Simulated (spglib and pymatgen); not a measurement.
Film: SrTl2, P6₃/mmc (No. 194), a = b = 5.1196 Å, c = 8.3406 Å, α = β = 90.00°, γ = 120.00°.

Substrate: GaAs, F-43m (No. 216), a = b = c = 5.7502 Å, α = β = γ = 90.00°; face (001).

Problem. How well do low-index faces of SrTl2 match GaAs (001)? Give a small common cell within about 3 % in length and 1 % in angle.

Solution. Several could match; the one computed here: lattice matching after Zur and McGill, cells up to 250 Å², about 3 % in length and 1 % in angle, strain as put on the film; geometry alone, chemistry at the interface ignored.

```
film face  film meshes  substrate meshes  area (Å²)  side 1 (Å)  side 2 (Å)  angle (°)  strain 1 (%)  strain 2 (%)
---------  -----------  ----------------  ---------  ----------  ----------  ---------  ------------  ------------
(001)             none                 –          –           –           –          –             –             –
(100)                4                10      165.3        8.13       20.33       90.0          -2.5          -0.7
(110)             none                 –          –           –           –          –             –             –
(101)                5                15      248.0       12.20       20.73       78.7          +0.2          +2.4
```

GaAs: Coordinates from mp-2534 of the Materials Project (computed, not measured).

Coordinates from mp-30877 of the Materials Project (computed, not measured). Analysis: spglib and pymatgen, 0.01 Å.
